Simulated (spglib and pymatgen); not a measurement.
ZrRh: one structure

```
ZrRh
1.0
    1.71409    -9.82165     0.00000
    1.71409     9.82165     0.00000
    0.00000     0.00000     4.29947
Zr Rh
4 4
Direct
  0.56171   0.43829   0.25000
  0.43829   0.56171   0.75000
  0.69501   0.30499   0.75000
  0.30499   0.69501   0.25000
  0.94356   0.05644   0.25000
  0.05644   0.94356   0.75000
  0.83197   0.16803   0.75000
  0.16803   0.83197   0.25000
```

Give the reciprocal lattice vectors (with 2π) and the volume of the Brillouin zone.

rows in 1/Å:
```
 1.8328  -0.3199   0.0000
 1.8328   0.3199   0.0000
 0.0000   0.0000   1.4614
```

Zone volume 1.713 Å⁻³.

Reduce the Γ-centred 13×13×10 Monkhorst–Pack mesh by symmetry and time reversal: how many points are left?

294 of 1690.

The structure is the DFT-relaxed one (GGA, GGA+U or r2SCAN) of Materials Project entry mp-567181. Analysis: spglib and pymatgen, 0.01 Å.
